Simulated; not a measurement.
A run for the program: R-CCSD(T)/cc-pVDZ on C6H4F2 (SMILES Fc1ccccc1F).

Input for the program:
```yaml
crystal:
  periodic: [false, false, false]
  atoms:
    - {symbol: F, position_ang: [1.82339076, -1.97142698, -0.00947223]}
    - {symbol: C, position_ang: [0.89539957, -1.00132627, -0.00469002]}
    - {symbol: C, position_ang: [-0.44910147, -1.32155246, 0.00023188]}
    - {symbol: C, position_ang: [-1.39192261, -0.29907858, 0.00513328]}
    - {symbol: C, position_ang: [-0.98387404, 1.02902152, 0.00507073]}
    - {symbol: C, position_ang: [0.37040001, 1.34573030, 0.00010625]}
    - {symbol: C, position_ang: [1.30315959, 0.32583360, -0.00475255]}
    - {symbol: F, position_ang: [2.61575388, 0.60754247, -0.00959365]}
    - {symbol: H, position_ang: [-0.73783958, -2.36370559, 0.00015694]}
    - {symbol: H, position_ang: [-2.44491267, -0.54509850, 0.00899332]}
    - {symbol: H, position_ang: [-1.71707425, 1.82383733, 0.00888192]}
    - {symbol: H, position_ang: [0.71662083, 2.37022318, -0.00006587]}
basis:
  gaussian:
    orbitals: cc-pVDZ
magnetization: {spin_polarized: false}
correlation: {method: ccsd_t, electrons: outside_noble_gas}
scf: {lower_state_search: off}
```

It printed:

```
WARN dft: RAYON_NUM_THREADS=6 ignored (pool sized by the plan → 6); use --threads N
Functional definition: HF
these checks for a lower state are left out or cut short: stability, starts, cluster_reference, orbital_swaps, neighbouring_geometries, increment
integrals: 0.27 GiB planned
1222 factors; integrals over basis functions are off by at most 1.0e-3 eV
mean field: 0.59 GiB planned
mean field evaluation 1: about -11653.9228 eV, gradient 3.7e1 eV
mean field evaluation 2: about -11654.3140 eV, gradient 3.7e1 eV
mean field evaluation 4: about -11657.9907 eV, gradient 5.3e0 eV
mean field evaluation 8: about -11658.0835 eV, gradient 2.7e-1 eV
mean field evaluation 16: about -11658.0839 eV, gradient 1.9e-6 eV
mean field -11658.08390420 eV, -428.4266813462 hartree, gradient 1.9e-6 eV, S^2 0.000000; 0 other end points of the search recorded, 0 dependent functions left out
8 core orbitals not correlated
reference -11658.08390420 eV, -428.4266813462 hartree; 21, 21 occupied and 103, 103 virtual orbitals, 1222 factors
second order -30.96907531 eV of doubles, -0.00000000 eV of singles
coupled cluster: 0.76 GiB planned
cycle   1  -30.92160688 eV  change    4.7e-2 eV  update   1.3e-1
cycle   2  -31.69279730 eV  change   -7.7e-1 eV  update   4.2e-2
cycle   3  -31.89473998 eV  change   -2.0e-1 eV  update   2.1e-2
cycle   4  -31.89384106 eV  change    9.0e-4 eV  update   5.6e-3
cycle   5  -31.89247705 eV  change    1.4e-3 eV  update   2.7e-3
cycle   6  -31.89375212 eV  change   -1.3e-3 eV  update   6.8e-4
cycle   7  -31.89365577 eV  change    9.6e-5 eV  update   2.7e-4
cycle   8  -31.89354791 eV  change    1.1e-4 eV  update   8.7e-5
cycle   9  -31.89354512 eV  change    2.8e-6 eV  update   4.2e-5
perturbative correction -1.16628269 eV, -0.0428600982 hartree
Total energy: -11691.14373200 eV, -429.6416076092 hartree
Checks for a lower state left out: stability, starts, cluster_reference, orbital_swaps, neighbouring_geometries, increment
```

The run converged.

Cost: roughly 40 core-seconds.
